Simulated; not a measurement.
System: C2H2 (charge 0, singlet). 
Coordinates optimised at B3LYP-D3(BJ)/def2-TZVP:
```
C
C 1 1.2908
H 1 1.0874 2 120.46
H 1 1.0874 3 119.08 2 180.00
```

Basis-set convergence of Hartree-Fock and CCSD correlation energies (hartree) with the program. Valence correlation only, unless marked. No spin-orbit coupling. No relativistic terms.

The Hartree-Fock reference is unstable (checked in the largest basis), which strains HF and MP2. 

```tsv
basis	functions	E(HF)	E(corr, CCSD)
aug-cc-pVDZ	64	-76.77740	-0.26862
aug-cc-pVTZ	138	-76.79491	-0.31215
aug-cc-pVQZ	252	-76.79914	-0.32480
```

Extrapolating the two largest sets (X = 3 and 4) as X^-3: E(corr) = (64·(-0.32480) - 27·(-0.31215))/37 = -0.3340 Eh, an estimate of the basis-set limit. The largest set recovers 97.2 % of it, the smallest 80.4 %.
